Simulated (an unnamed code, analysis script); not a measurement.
## Linear Ru chain, spacing 3.025 Å: a spin model from a few spirals

Solve by hand for the leading couplings of a linear Ru chain, spacing 3.025 Å from a few spiral energies, and test them on the rest.

Method: PBE, PAW set soft_1, in the unnamed code.

## (1) Set-up

The cell holds 1 atom: 1 Ru. Its edges and angles: a = 12.000 Å, b = 12.000 Å, c = 3.025 Å, α = 90.0°, β = 90.0°, γ = 90.0°. An idealised lattice of chosen spacing, in vacuum. Vacuum lies along a and b. The structure's axis is c.

## (2) One of the runs

Input file input.yaml:

```yaml
crystal:
  lattice:
    - [12.0, 0.0, 0.0]
    - [0.0, 12.0, 0.0]
    - [0.0, 0.0, 3.025]
  atoms:
    - { symbol: Ru, position: [0.5, 0.5, 0.0], spin: 2.77, spin_axis: [1.0, 0.0, 0.0] }
kpoints:
  mp_grid: { grid: [1, 1, 36] }
hamiltonian:
  xc: pbe
  pseudopotentials: { kind: paw, paw: { folder: soft_1 } }
scf:
  occupations: { method: fermi_dirac, width: 0.1 }
  max_iter: 120
  convergence: { dr2_threshold: 1.0e-08 }
  lower_state_search: "off"
basis:
  ecutwfc: 420.0
magnetization:
  noncollinear: true
  spin_spiral: { q: [0.0, 0.0, 0.5] }
checkpoint:
  read: start
```

On the command line:

```
> dft run input.yaml --threads 2 --pin off --max-ram 4096MiB --backend cpu --events-out ev --progress --plain --runs-dir out
```

Numbers of over 12 decimals in the logs are rounded to 6 here.

The program printed:

```text
Warning: checkpoint.read: spin treatment differs: saved collinear, current noncollinear; the saved charge density seeds this run and the saved magnetisation is carried along the axis that this deck's starting moments share; the saved density holds an absolute magnetisation of 3.3e0 μB; saved orbitals and DFT+U occupations are not carried; the saved PAW projector densities are carried along that axis
[...]
E_nonlocal   = 422.886731
  E_hartree    = 2178.556258
  E_xc         = -163.160379
  E_vxc        = -205.410648  (∫ρ·V_xc dr)
  E_paw        = -3504.884265  (= ΣΔE_a)
  E_vpaw       = -290.938399  (= ΣTr[D̂ρ^β])
  E_aug_tail   = 0.000674  (compensation charges beyond the density's cutoff)
  E_ewald      = -59.064890
  E_smearing   = -0.208388  (= −TS)
  E_closure    = -0.000000  (closes the sum)
  Σ components = -5873.200126   (vs F -5873.200126, Δ=0.00e0)
[key lines of the parts left out:]
SCF converged after 10 iterations
Magnetization: |M| = 2.7551 μB,  M = (+2.7551, +0.0000, +0.0000) μB
Free energy (F): -5873.200126 eV
Fermi energy:    -3.373934 eV
```

It took 16 s on 2 threads of Intel Xeon 6975P-C (Granite Rapids), shared host; peak memory 1.2 GiB.

## (3) The energies

All runs are this input with another q; energies count from q = 0, for the one Ru atom of the cell, with the moments at 90° to the axis. The moment in the atom's sphere stays within 9 % of 2.77 μB.

| q (reciprocal lattice) | E(q) − E(0) (meV) |
| --- | --- |
| (0, 0, 0.056) | 2.54 |
| (0, 0, 0.111) | 10.30 |
| (0, 0, 0.167) | 25.00 |
| (0, 0, 0.222) | 48.40 |
| (0, 0, 0.278) | 80.81 |
| (0, 0, 0.333) | 117.84 |
| (0, 0, 0.389) | ? |
| (0, 0, 0.444) | 168.76 |
| (0, 0, 0.5) | 175.46 |

Wanted: the energy at q = (0, 0, 0.389).

## (4) The model

With E = −Σ J_ij e_i·e_j over ordered pairs of unit vectors, a spiral of cone angle θ has e_i·e_j = cos²θ + sin²θ cos(2π q·n) for atoms a lattice vector n apart. So E(q) − E(0) = sin²θ Σ_shells J_s c_s(q), with c_s(q) = Σ_n [1 − cos(2π q·n)] over the vectors of shell s; here sin²θ = 1.

The nearest 2 shells of Ru: 2 atoms at 3.02 Å and 2 atoms at 6.05 Å.

| q | c_1 | c_2 |
| --- | --- | --- |
| (0, 0, 0.056) | 0.121 | 0.468 |
| (0, 0, 0.111) | 0.468 | 1.653 |
| (0, 0, 0.167) | 1 | 3 |
| (0, 0, 0.222) | 1.653 | 3.879 |
| (0, 0, 0.278) | 2.347 | 3.879 |
| (0, 0, 0.333) | 3 | 3 |
| (0, 0, 0.389) | 3.532 | 1.653 |
| (0, 0, 0.444) | 3.879 | 0.468 |
| (0, 0, 0.5) | 4 | 0 |

## (5) Solving for the couplings

2 wavevectors fix 2 couplings:

- 1 J_1 + 3 J_2 = 25.00 meV, at q = (0, 0, 0.167)
- 4 J_1 + 0 J_2 = 175.46 meV, at q = (0, 0, 0.5)

The solution is J_1 = 43.9 meV and J_2 = -6.29 meV. The other points test it:

| q | from the model (meV) | computed (meV) |
| --- | --- | --- |
| (0, 0, 0.056) | 2.35 | 2.54 |
| (0, 0, 0.111) | 10.13 | 10.30 |
| (0, 0, 0.222) | 48.10 | 48.40 |
| (0, 0, 0.278) | 78.57 | 80.81 |
| (0, 0, 0.333) | 112.73 | 117.84 |
| (0, 0, 0.444) | 167.23 | 168.76 |

At the withheld point, 3.532 × (43.9) + 1.653 × (-6.29) = 145 meV.

## (6) An ordering temperature

In mean field, classical unit spins order at k_BT = (2/3) J(q*), where J(q) = J(0) − Σ J_s c_s(q) and q* makes it largest. Here J(0) = 2 × (43.9) + 2 × (-6.29) = 75.2 meV. No wavevector on a grid of twelfths raises it, so q* = 0. T = 2 × 75.15 / (3 × 0.08617) = 581 K.

## (7) What came out

```yaml
predicted_at_the_withheld_point: 145 meV
computed_there: 148 meV
j_1: 43.9 meV
j_2: -6.29 meV
mean_field_temperature_by_hand: 581 K
```

In words: The model predicts 145 meV at the withheld point, and the run gave 148 meV, a miss of 2.0 % of the energy range. The points that fix the couplings were chosen among well-conditioned sets, weighing the miss at the visible test points against simple coefficients; there 2 shells miss by up to 5.1 meV, 2.9 % of the range. A least-squares fit of 2 shells to the points with a result, r.m.s. miss 1.4 meV, gives J_1 = 44.3 and J_2 = -6.01 meV and 593 K. In a sheet or chain isotropic couplings give no order above 0 K, so this temperature is only a scale. No spin–orbit coupling is included. Energies are free energies at a smearing of 0.1 eV, and with partly filled levels differences shift, at times strongly, as the smearing goes to zero. The cell was taken as built, with atoms unrelaxed. In doubt: the program's search for lower states was switched off, so a lower magnetic state than those reached may exist.

[Logs and program files are shortened in this print: banners, set-up blocks, solver, clock and traceback lines can be left out without a mark of their own.]

[Logs are printed without paths, hosts, clocks, repeated set-up lines and the standing remarks that a program may print on its own settings, such as how far it seeks lower states.]

[Hosts, paths, dates, database ids (printed as entryN), source tags and the programs' standing remarks are cut or masked in the printed files.]
